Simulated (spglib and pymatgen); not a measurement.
# ZrCu: a form to analyse

```cif
data_Cu2Zr2
_chemical_formula_sum 'Zr2 Cu2'
_space_group_name_H-M_alt 'P21/m'
_space_group_IT_number 11
_space_group_name_Hall '-P 2yb'
_cell_length_a 3.24219
_cell_length_b 4.13822
_cell_length_c 5.50956
_cell_angle_alpha 90.000
_cell_angle_beta 105.911
_cell_angle_gamma 90.000
loop_
_atom_site_label
_atom_site_type_symbol
_atom_site_symmetry_multiplicity
_atom_site_Wyckoff_symbol
_atom_site_fract_x
_atom_site_fract_y
_atom_site_fract_z
_atom_site_occupancy
Zr1 Zr 2 e 0.35260 0.75000 0.19367 1
Cu1 Cu 2 e 0.05922 0.75000 0.63770 1
```

Problem. Compute the powder pattern for neutron radiation (λ = 1.5401 Å).

Solution. Simulated powder pattern, neutron, λ = 1.5401 Å (kinematic, ideal powder, no thermal factors, coherent scattering alone; the 30 strongest lines at most, above 1 %, up to 2θ = 90°):

| 2θ (°) | I/Imax (%) | hkl |
|---|---|---|
| 16.71 | 11 | (001) |
| 33.80 | 20 | (002) |
| 36.03 | 59 | (110) |
| 36.31 | 75 | (-1 1 1) |
| 37.21 | 34 | (101) |
| 38.02 | 27 | (-1 0 2) |
| 40.38 | 100 | (012) |
| 43.35 | 51 | (111) |
| 43.70 | 64 | (020) |
| 44.07 | 47 | (-1 1 2) |
| 56.36 | 17 | (022) |
| 56.60 | 21 | (013) |
| 56.73 | 41 | (-2 0 1) |
| 58.71 | 31 | (121) |
| 59.29 | 26 | (-1 2 2) |
| 67.68 | 29 | (103) |
| 68.93 | 28 | (-1 0 4) |
| 71.23 | 39 | (211) |
| 72.62 | 41 | (-2 1 3) |
| 74.25 | 56 | (-2 2 1) |
| 75.24 | 23 | (014) |
| 75.24 | 18 | (130) |
| 75.41 | 23 | (-1 3 1) |
| 78.01 | 36 | (032) |
| 80.03 | 20 | (131) |
| 80.53 | 19 | (-1 3 2) |
| 83.32 | 17 | (212) |
| 84.10 | 45 | (123) |
| 84.78 | 12 | (-2 2 3) |
| 85.27 | 43 | (-1 2 4) |

Coordinates from mp-1067210 of the Materials Project (computed, not measured). By spglib and pymatgen, symprec 0.01 Å.
